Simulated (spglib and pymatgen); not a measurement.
Simulated powder pattern, Cu Kα, λ = 1.54184 Å (kinematic, ideal powder, no thermal factors, no anomalous dispersion; the 14 strongest lines at most, above 1 %, up to 2θ = 90°):

```csv
2θ (°),I/Imax (%)
17.13,87
19.07,58
22.05,49
26.05,49
26.27,38
28.13,90
28.59,49
28.84,49
28.99,52
31.72,100
32.56,74
34.26,59
34.65,44
41.59,38
```

Task: To which candidate does the pattern belong?
A. Mg2VBiO6, Cmcm (No. 63), a = 8.0147 Å, b = 12.6162 Å, c = 5.5201 Å, α = β = γ = 90.00°
B. VZn2BiO6, P-1 (No. 2), a = 5.7988 Å, b = 6.9367 Å, c = 7.0321 Å, α = 80.78°, β = 79.05°, γ = 80.81°
C. VZn2P2O9, I4cm (No. 108), a = b = 9.0450 Å, c = 9.2180 Å, α = β = γ = 90.00°
D. Na2V2ZnO7, P-42₁m (No. 113), a = b = 8.4049 Å, c = 5.1920 Å, α = β = γ = 90.00°

Result: B, VZn2BiO6, P-1 (No. 2), a = 5.7988 Å, b = 6.9367 Å, c = 7.0321 Å, α = 80.78°, β = 79.05°, γ = 80.81°

Other candidates: Mg2VBiO6, DFT-relaxed, Materials Project mp-23111; Na2V2ZnO7, DFT-relaxed, Materials Project mp-557323; VZn2P2O9, DFT-relaxed, Materials Project mp-556898.

The structure is the DFT-relaxed one (GGA, GGA+U or r2SCAN) of Materials Project entry mp-1105584. By spglib and pymatgen, symprec 0.01 Å.
